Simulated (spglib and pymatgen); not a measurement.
```yaml
crystal:
  lattice:
    - [-4.23063, 4.23063, 6.86932]
    - [4.23063, -4.23063, 6.86932]
    - [4.23063, 4.23063, -6.86932]
  atoms:
    - { symbol: In, position: [0.98558, 0.48558, 0.80220] }
    - { symbol: In, position: [0.01442, 0.51442, 0.19780] }
    - { symbol: In, position: [0.48558, 0.68338, 0.50000] }
    - { symbol: In, position: [0.51442, 0.31662, 0.50000] }
    - { symbol: In, position: [0.68338, 0.18338, 0.19780] }
    - { symbol: In, position: [0.31662, 0.81662, 0.80220] }
    - { symbol: In, position: [0.18338, 0.98558, 0.50000] }
    - { symbol: In, position: [0.81662, 0.01442, 0.50000] }
    - { symbol: Bi, position: [0.75000, 0.75000, 0.00000] }
    - { symbol: Bi, position: [0.25000, 0.25000, 0.00000] }
    - { symbol: Bi, position: [0.36216, 0.86216, 0.22432] }
    - { symbol: Bi, position: [0.63784, 0.13784, 0.77568] }
    - { symbol: Bi, position: [0.86216, 0.63784, 0.50000] }
    - { symbol: Bi, position: [0.13784, 0.36216, 0.50000] }
    - { symbol: Pb, position: [0.00000, 0.00000, 0.00000] }
    - { symbol: Pb, position: [0.50000, 0.50000, 0.00000] }
```

Q: Determine the space group and list the independent atoms.

A: Tetragonal, point group 4/mmm, Pearson symbol tI32; the primitive cell holds 16 atoms. Sites, in one of the equivalent choices of origin:

Space group I4/mcm (No. 140); a = b = 8.4613 Å, c = 13.7386 Å, α = β = γ = 90.00°

```tsv
atom	site	symmetry	x	y	z
In	16l	..m	0.1511	0.3489	0.1655
Bi	4a	422	0.0000	0.0000	0.2500
Bi	8h	m.2m	0.3622	0.1378	0.0000
Pb	4c	4/m..	0.0000	0.0000	0.0000
```

Coordinates from mp-1106139 of the Materials Project (computed, not measured). (spglib and pymatgen; tolerance 0.01 Å.)
